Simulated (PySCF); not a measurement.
Gas-phase reaction: 2 Br2 + 2 SiH3 = 2 SiBr2 + 3 H2

Computed with PySCF and rigid-rotor harmonic-oscillator thermochemistry at 1 bar. Table values come from the NASA 1993 polynomials. After a fit of one offset per element over all species, the range-separated, M06-2X, PBE0/def2-QZVP and CCSD(T)/def2-TZVPP enthalpies, where run, lie to one side of the table for SiH3 (-20 kJ/mol): a fault of the table's entry, another state or a shared error of the levels is possible; this was not checked at source. † marks an energy on the PBE0/def2-TZVP geometry and frequencies; other levels use their own. CCSD(T) freezes the core. 6-31G* has spherical d functions here. Open shells (unrestricted): SiH3 (multiplicity 2); the rest are closed-shell singlets. B3LYP is the form with VWN-RPA correlation. Br: all electrons, no relativistic terms. For this reaction the table lies outside the span of B3LYP, CCSD(T), M06-2X, MP2, PBE0, r2SCAN, ωB97M-V, ωB97X-V in their largest bases here; which side is off was not settled. CCSD(T) isn't extrapolated to the basis-set limit. The table's entry may be an old estimate for SiH3, SiBr2 (not checked at source).

| level | ΔH°(298 K), kJ |
|---|---|
| table | -585.1 |
| B3LYP/6-31G* | … |
| CCSD(T)/def2-SVP† | … |
| r2SCAN/def2-TZVP† | … |
| LDA/def2-TZVP† | -544.4 |
| ωB97M-V/def2-TZVP† | -572.5 |

Some entries are withheld; supply them.


- B3LYP/6-31G*, ΔH°(298 K), kJ: -522.8
- CCSD(T)/def2-SVP†, ΔH°(298 K), kJ: -514.3
- r2SCAN/def2-TZVP†, ΔH°(298 K), kJ: -525.0
